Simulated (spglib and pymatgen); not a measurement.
# ErCrO4 structure problem

```cif
data_Cr4Er4O16
_chemical_formula_sum 'Er4 Cr4 O16'
_space_group_name_H-M_alt 'I41/a :1'
_space_group_IT_number 88
_space_group_name_Hall 'I 4bw -1bw'
_cell_length_a 5.02558
_cell_length_b 5.02558
_cell_length_c 11.24401
_cell_angle_alpha 90.000
_cell_angle_beta 90.000
_cell_angle_gamma 90.000
loop_
_space_group_symop_operation_xyz
  'x, y, z'
  '-y, x+1/2, z+1/4'
  '-x+1/2, -y+1/2, z+1/2'
  'y+1/2, -x, z+3/4'
  '-x, -y+1/2, -z+1/4'
  'y, -x, -z'
  'x+1/2, y, -z+3/4'
  '-y+1/2, x+1/2, -z+1/2'
  'x+1/2, y+1/2, z+1/2'
  '-y+1/2, x, z+3/4'
  '-x, -y, z'
  'y, -x+1/2, z+1/4'
  '-x+1/2, -y, -z+3/4'
  'y+1/2, -x+1/2, -z+1/2'
  'x, y+1/2, -z+1/4'
  '-y, x, -z'
loop_
_atom_site_label
_atom_site_type_symbol
_atom_site_symmetry_multiplicity
_atom_site_Wyckoff_symbol
_atom_site_fract_x
_atom_site_fract_y
_atom_site_fract_z
_atom_site_occupancy
Er1 Er 4 a 0.00000 0.00000 0.00000 1
Cr1 Cr 4 b 0.00000 0.00000 0.50000 1
O1 O 16 f 0.24081 0.35385 0.07808 1
```

Problem. List the strongest reflections for Cu Kα radiation (λ = 1.54184 Å).

Solution. Simulated powder pattern, Cu Kα, λ = 1.54184 Å (kinematic, ideal powder, no thermal factors, no anomalous dispersion; the 30 strongest lines at most, above 1 %, up to 2θ = 90°):

```
2θ (°)  I/Imax (%)          hkl
------  ----------  -----------
19.35           31        (101)
29.74          7.9        (103)
29.74          100        (112)
31.83           17        (004)
35.73           21        (200)
40.94          1.9        (114)
40.95           15  (121)+(211)
44.12          7.2        (105)
47.15           11  (213)+(123)
48.60           29        (204)
51.43           12        (220)
55.43           18        (116)
55.46          2.7        (301)
58.02          2.9  (215)+(125)
60.51          2.6        (107)
60.54           30  (312)+(132)
61.77           12        (224)
66.53          1.7        (008)
67.74          2.7  (231)+(321)
72.30          1.8  (217)+(127)
75.70          3.4        (400)
77.88          7.4        (208)
78.99           12  (136)+(316)
79.02          1.8  (411)+(141)
81.19          2.8  (325)+(235)
83.38          6.4  (332)+(143)
84.46          5.0        (404)
86.63          5.4  (240)+(420)
88.75          4.3        (228)
89.82          1.8  (219)+(129)
```

The structure is the DFT-relaxed one (GGA, GGA+U or r2SCAN) of Materials Project entry mp-1101893. (spglib and pymatgen; tolerance 0.01 Å.)
